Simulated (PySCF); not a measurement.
Gas-phase reaction: 6 CH₃ + 3 HCHO (formaldehyde) → 3 CH₃OCH₃ + C₃H₆ (propylene)

Computed with PySCF (xtb for GFN2) and rigid-rotor harmonic-oscillator thermochemistry at 1 bar. 'Table' is the NASA 1993 thermochemical table (part measured, part estimated). † marks an energy on the PBE0/def2-TZVP geometry and frequencies; other levels use their own. CCSD(T) freezes the core. 6-31G* has spherical d functions here. Open shells (unrestricted): CH₃ (multiplicity 2); the rest are closed-shell singlets. GFN2 has no spin-polarisation term. CCSD(T) isn't extrapolated to the basis-set limit; its ΔH°(298 K) is -1027.8 kJ in def2-SVP and -1050.3 kJ in def2-TZVPP. The harmonic model lacks anharmonicity and excited electronic states, which grow with temperature; levels with a mode under 35 cm⁻¹ are left out. Internal rotation in CH₃OCH₃, C₃H₆ (propylene) is treated as a harmonic vibration of one conformer, which makes the entropy rough.

```tsv
level	ΔH°(298 K), kJ	minus table	ΔG°(1200 K), kJ
table	-1088.3	-	-164.3
CCSD(T)/def2-SVP†	-1027.8	60.5	-83.4
GFN2-xTB	-1731.7	-643.4	-790.8
HF/6-31G*	-678.5	409.8	308.6
M06-2X/def2-TZVP†	-1129.8	-41.5	-185.4
PBE/def2-TZVP†	-1075.0	13.3	-130.7
PBE0/def2-QZVP†	-1075.5	12.8	-131.1
LDA/def2-TZVP†	-1429.0	-340.7	-484.7
ωB97M-V/def2-TZVP†	-1100.3	-12.0	-155.9
ωB97X-V/def2-TZVP†	-1116.5	-28.2	-172.1
```
